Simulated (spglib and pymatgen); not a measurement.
```
CELL_PARAMETERS angstrom
      6.89024     0.00000     0.00000
      0.00000     4.08184     0.00000
      0.00000     0.00000     7.98968
ATOMIC_POSITIONS crystal
  Y  0.53278 0.25000 0.81478
  Y  0.46722 0.75000 0.18522
  Y  0.96722 0.75000 0.31478
  Y  0.03278 0.25000 0.68522
  Zn 0.64257 0.25000 0.43524
  Zn 0.35743 0.75000 0.56476
  Zn 0.85743 0.75000 0.93524
  Zn 0.14257 0.25000 0.06476
  Rh 0.76142 0.25000 0.12077
  Rh 0.23858 0.75000 0.87923
  Rh 0.73858 0.75000 0.62077
  Rh 0.26142 0.25000 0.37923
```

Problem. Give the reciprocal lattice vectors (with 2π) and the volume of the Brillouin zone.

Solution. rows in 1/Å:
```
0.9119  0.0000  0.0000
0.0000  1.5393  0.0000
0.0000  0.0000  0.7864
```

Zone volume 1.104 Å⁻³.

Problem. How many irreducible k-points remain of a Γ-centred 8×12×6 mesh, with time reversal?

Solution. 140 of 576.

Coordinates from mp-1207608 of the Materials Project (computed, not measured). By spglib and pymatgen, symprec 0.01 Å.
